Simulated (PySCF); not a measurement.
Gas-phase reaction: 6 C2H3Cl ⇌ 6 CH2Cl + C6H6

Energies from PySCF, thermal terms from the rigid-rotor harmonic-oscillator model, ideal gas at 1 bar. † marks an energy on the PBE0/def2-TZVP geometry and frequencies. CCSD(T) freezes the core. Open shells (unrestricted): CH2Cl (multiplicity 2); the rest are closed-shell singlets. CH2Cl: computed as isolated molecules; such fragments, hydroxides, amides, oligomers or adducts are transient or little studied in the gas. CCSD(T) isn't extrapolated to the basis-set limit.

HF/def2-TZVP† gives ΔH°(298 K) = 322 kJ.

Q: What do CCSD(T)/def2-SVP†, ωB97X-V/def2-TZVP†, BLYP/def2-TZVP† give?

A: CCSD(T)/def2-SVP†: 624 kJ; ωB97X-V/def2-TZVP†: 593 kJ; BLYP/def2-TZVP†: 601 kJ. For scale, ΔH°(298 K) is 322 kJ at this level, 625 kJ at ωB97M-V/def2-TZVP†, and runs from 302 to 841 kJ over the 18 levels computed.
